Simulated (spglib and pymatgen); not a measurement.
This cell was written in a non-standard basis with a shifted origin.

```
CELL_PARAMETERS angstrom
      6.76539     7.74499    -3.88278
      5.98258    -4.94064    -1.24246
     -6.52744    10.66753    -3.84337
ATOMIC_POSITIONS crystal
  Gd 0.93817 0.08501 0.78223
  Gd 0.98875 0.98385 0.18107
  K  0.50553 0.95029 0.64751
  K  0.42139 0.11857 0.31579
  O  0.92896 0.83969 0.97313
  O  0.02944 0.46999 0.54416
  O  0.64348 0.05143 0.05474
  O  0.27266 0.79307 0.29638
  O  0.99796 0.22917 0.99017
  O  0.70802 0.97779 0.29806
  O  0.02348 0.87651 0.29310
  O  0.28344 0.01743 0.90856
  O  0.21890 0.09107 0.66524
  O  0.89748 0.59887 0.41914
  O  0.65426 0.27579 0.66692
  O  0.62262 0.75399 0.73184
  O  0.90344 0.19235 0.67020
  O  0.32026 0.58457 0.84557
  O  0.30430 0.31487 0.23146
  O  0.60666 0.48429 0.11773
  W  0.49085 0.58835 0.75408
  W  0.43607 0.48051 0.20922
  W  0.98179 0.60647 0.27220
  W  0.94513 0.46239 0.69110
```

Q: Find the space group, the conventional cell and the occupied Wyckoff positions.

A: Monoclinic, point group 2/m, Pearson symbol mS48; the primitive cell holds 24 atoms. Sites, in one of the equivalent choices of origin:

Space group C2/c (No. 15); a = 10.9923 Å, b = 10.7242 Å, c = 7.4945 Å, α = γ = 90.00°, β = 130.39°

```tsv
atom	site	symmetry	x	y	z
K	4e	2	0.0000	0.7079	0.2500
Gd	4e	2	0.0000	0.2753	0.2500
W	8f	1	0.1957	0.0045	0.2185
O	8f	1	0.1319	0.4111	0.1862
O	8f	1	0.0189	0.1096	0.4694
O	8f	1	0.2838	0.1553	0.3731
O	8f	1	0.3115	0.4354	0.0561
```

Structure: Materials Project mp-505647, relaxed with DFT. Worked out with spglib and pymatgen to 0.01 Å.
